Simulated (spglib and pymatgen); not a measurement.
```cif
data_Os8Tm4
_chemical_formula_sum 'Tm4 Os8'
_space_group_name_H-M_alt 'P63/mmc'
_space_group_IT_number 194
_space_group_name_Hall '-P 6c 2c'
_cell_length_a 5.24838
_cell_length_b 5.24838
_cell_length_c 8.81150
_cell_angle_alpha 90.000
_cell_angle_beta 90.000
_cell_angle_gamma 120.000
loop_
_atom_site_label
_atom_site_type_symbol
_atom_site_symmetry_multiplicity
_atom_site_Wyckoff_symbol
_atom_site_fract_x
_atom_site_fract_y
_atom_site_fract_z
_atom_site_occupancy
Tm1 Tm 4 f 0.33333 0.66667 0.06577 1
Os1 Os 2 a 0.00000 0.00000 0.00000 1
Os2 Os 6 h 0.34386 0.17193 0.25000 1
```

Q: Decompose the zone-centre vibrations into irreducible representations and say which are IR or Raman active.

A: Point group 6/mmm, 12 atoms in the primitive cell, 36 modes. Γ = 2A1g + A2g + 2B1g + 2E1g + 3E2g + 3A2u + B1u + 3B2u + 4E1u + 3E2u. Acoustic: A2u + E1u. IR active: 2A2u + 3E1u. Raman active: 2A1g + 2E1g + 3E2g. Silent: A2g + 2B1g + B1u + 3B2u + 3E2u. (Labels as in phonopy's character tables, standard setting.)

Q: Can this crystal be polar, piezoelectric or chiral, and how many independent tensor components has it?

A: 
```
Item                                                                                    Value
------------------------  -------------------------------------------------------------------
Point group                                                                             6/mmm
Centre of inversion                                                                       yes
Chiral (Sohncke) group                                                                     no
Spontaneous polarisation                                                            forbidden
Dielectric tensor                                       2 independent; non-zero ε11, ε22, ε33
Piezoelectric tensor                                                                 all zero
Elastic tensor            5 independent; non-zero C11, C12, C13, C22, C23, C33, C44, C55, C66
```

(Cartesian frame: a along x, b in the xy plane; Voigt indices.)

Structure: Materials Project mp-1102316, relaxed with DFT. (spglib and pymatgen; tolerance 0.01 Å.)
